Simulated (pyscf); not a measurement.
•O–SiH₂–O–SiH₃ (SMILES [O][SiH2]O[SiH3]) + H₂ (SMILES [H][H]) -> HO–SiH₂–O–SiH₃ (SMILES O[SiH2]O[SiH3]) + H• (SMILES [H]) (hydrogen abstraction; doublet surface; H–H broken, H–O formed). Structures and frequencies: ωB97X-D3(BJ)/def2-SVP in PySCF. Energies in kcal/mol from the separated reactants.

```csv
level,barrier,reaction energy
ωB97X-D3(BJ)/def2-TZVP,4.2,-14.5
r²SCAN/def2-TZVP,1.2,-11.7
B3LYP-D3(BJ)/def2-TZVP,(withheld),-10.6
M06-2X/def2-TZVP,(withheld),(withheld)
ωB97M-D3(BJ)/def2-TZVP,4.6,-14.8
HF/def2-TZVP,19.8,-6.1
```

Problem. Some entries are withheld; supply them.

Solution. 
- B3LYP-D3(BJ)/def2-TZVP, barrier: 2.2
- M06-2X/def2-TZVP, barrier: 5.8
- M06-2X/def2-TZVP, reaction energy: -16.1

The functionals in the table span 4.5 kcal/mol in this barrier, from r²SCAN to M06-2X. •O–SiH₂–O–SiH₃ lies 24.8 kcal/mol over its isomer HO–SiH₂–O–SiH₂• (electronic energy, ωB97M-D3(BJ)/def2-TZVP). This is the saddle that the search found; another between the same sides may lie lower. The angle at the transferred H is 159°.
